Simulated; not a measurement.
The pair A = PH3 (SMILES P) (first 4 atoms), B = C2H3F (SMILES C=CF); geometry from B3LYP-D3(BJ)/def2-TZVP.
(charge 0, multiplicity 1):
```json
[
 {"atom": "P", "x (Å)": "0.0103", "y (Å)": "-0.0036", "z (Å)": "0.4570"},
 {"atom": "H", "x (Å)": "0.6636", "y (Å)": "1.2517", "z (Å)": "0.5194"},
 {"atom": "H", "x (Å)": "-0.1178", "y (Å)": "0.0238", "z (Å)": "-0.9560"},
 {"atom": "H", "x (Å)": "-1.2744", "y (Å)": "0.5491", "z (Å)": "0.6819"},
 {"atom": "C", "x (Å)": "0.4005", "y (Å)": "-0.5878", "z (Å)": "4.3288"},
 {"atom": "C", "x (Å)": "-0.0104", "y (Å)": "0.6533", "z (Å)": "4.4865"},
 {"atom": "F", "x (Å)": "-0.2865", "y (Å)": "1.4572", "z (Å)": "3.4363"},
 {"atom": "H", "x (Å)": "0.5355", "y (Å)": "-1.0209", "z (Å)": "3.3473"},
 {"atom": "H", "x (Å)": "0.6076", "y (Å)": "-1.1883", "z (Å)": "5.2023"},
 {"atom": "H", "x (Å)": "-0.1712", "y (Å)": "1.1612", "z (Å)": "5.4282"}
]
```

Frozen-core correlation. MP2 and its Hartree–Fock in aug-cc-pV(T+d)Z are density fitted.

Run with Gaussian orbitals. Values without a source in brackets are computed.

The counterpoise-corrected interaction energy is E(AB) − E(A in the pair's basis) − E(B in the pair's basis). Total energies (hartree):

```tsv
level	AB	A in the pair's basis	B in the pair's basis
HF/aug-cc-pV(D+d)Z	-519.3857129	-342.4777684	-176.9082658
MP2/aug-cc-pV(D+d)Z	-520.0101037	-342.6203455	-177.3877484
HF/aug-cc-pV(T+d)Z	-519.4464871	-342.4905788	-176.9562701
MP2/aug-cc-pV(T+d)Z	-520.2095389	-342.6640504	-177.5430695
CCSD(T)/aug-cc-pV(D+d)Z	-520.0862344	-342.6550901	-177.4292544
```

Task: Work out the counterpoise-corrected interaction energy at the basis-set limit: extrapolate the MP2 correlation part as X⁻³, take Hartree–Fock from the larger set, and add the CCSD(T) − MP2 difference of aug-cc-pV(D+d)Z.

Result: 
1. Differences (1 hartree = 627.509 kcal/mol): HF/aug-cc-pV(D+d)Z 0.202; MP2/aug-cc-pV(D+d)Z -1.261; HF/aug-cc-pV(T+d)Z 0.227; MP2/aug-cc-pV(T+d)Z -1.518; CCSD(T)/aug-cc-pV(D+d)Z -1.186.
2. Correlation parts, MP2 less HF: -1.463 in aug-cc-pV(D+d)Z (X = 2), -1.745 in aug-cc-pV(T+d)Z (X = 3).
3. Limit (3³·(-1.745) − 2³·(-1.463))/(3³ − 2³) = -1.864; with HF/aug-cc-pV(T+d)Z it gives -1.637.
4. CCSD(T) less MP2 in aug-cc-pV(D+d)Z: 0.075.
Result: -1.56 kcal/mol, against -1.26 at MP2/aug-cc-pV(D+d)Z. It is an estimate of this method's limit, not of the exact value.
